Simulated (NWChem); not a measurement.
```csv
,SMILES,formula,geometry optimised at
A,[SH][Zn][GeH3],ZnGeH4S,PBE0/def2-SVP
B,[O]=[Hf]=[O],HfO2,PBE-D3(BJ)/def2-SVP
C,O([Te]I)C,CH3IOTe,PBE0/def2-SVP
D,[Be]([SH])[GeH3],BeGeH4S,PBE0/def2-SVP
```

Question: Rank by vertical ionisation energy (ΔSCF), lowest first, as NWChem gives it at PBE/def2-SVP; def2 core potentials past Kr. Flexible species stand in one conformer each, which need not be the lowest.

Answer: C (7.94 eV), B (8.78 eV), A (9.02 eV), D (9.65 eV)
